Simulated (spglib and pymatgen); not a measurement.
**HoGePd structure problem**

This cell was written in a non-standard basis with a shifted origin.

```cif
data_Ge6Ho6Pd6
_chemical_formula_sum 'Ge6 Ho6 Pd6'
_space_group_name_H-M_alt 'P 1'
_space_group_IT_number 1
_cell_length_a 15.66636
_cell_length_b 22.27245
_cell_length_c 11.35182
_cell_angle_alpha 11.184
_cell_angle_beta 146.506
_cell_angle_gamma 151.388
loop_
_space_group_symop_operation_xyz
  'x, y, z'
loop_
_atom_site_label
_atom_site_type_symbol
_atom_site_fract_x
_atom_site_fract_y
_atom_site_fract_z
_atom_site_occupancy
Ge1 Ge 0.17524 0.63732 0.84905 1
Ge2 Ge 0.02874 0.66122 0.99555 1
Ge3 Ge 0.70344 0.69372 0.32085 1
Ge4 Ge 0.21614 0.03602 0.80815 1
Ge5 Ge 0.55954 0.72082 0.46475 1
Ge6 Ge 0.68934 0.98042 0.33495 1
Ho1 Ho 0.24264 0.46882 0.78165 1
Ho2 Ho 0.90894 0.80192 0.11535 1
Ho3 Ho 0.57534 0.13472 0.44895 1
Ho4 Ho 0.82634 0.55252 0.19795 1
Ho5 Ho 0.48754 0.88072 0.53675 1
Ho6 Ho 0.15354 0.21272 0.87075 1
Pd1 Pd 0.05554 0.38622 0.96875 1
Pd2 Pd 0.87764 0.37142 0.14665 1
Pd3 Pd 0.34244 0.30102 0.68185 1
Pd4 Pd 0.52754 0.32602 0.49675 1
Pd5 Pd 0.84654 0.96822 0.17775 1
Pd6 Pd 0.38294 0.03682 0.64135 1
```

Question: Reduce this cell to its standard setting and name the space group.

Answer: Orthorhombic, point group mm2, Pearson symbol oI36; the primitive cell holds 18 atoms. Sites, in one of the equivalent choices of origin:

Space group Imm2 (No. 44); a = 4.4037 Å, b = 20.9231 Å, c = 7.6345 Å, α = 90.00°, β = 90.00°, γ = 90.00°

```
atom  site  symmetry       x       y       z
----  ----  --------  ------  ------  ------
Ho      4d       m..  0.5000  0.1670  0.0429
Ho      4d       m..  0.0000  0.1668  0.4645
Ho      2a       mm2  0.0000  0.0000  0.5487
Ho      2b       mm2  0.0000  0.5000  0.4650
Ge      4d       m..  0.0000  0.0937  0.8448
Ge      4d       m..  0.0000  0.2641  0.1617
Ge      4d       m..  0.5000  0.0649  0.3468
Pd      4d       m..  0.0000  0.0723  0.1776
Pd      4d       m..  0.0000  0.2324  0.8324
Pd      4d       m..  0.0000  0.3955  0.1734
```

The structure is the DFT-relaxed one (GGA, GGA+U or r2SCAN) of Materials Project entry mp-1185164. Analysis: spglib and pymatgen, 0.01 Å.
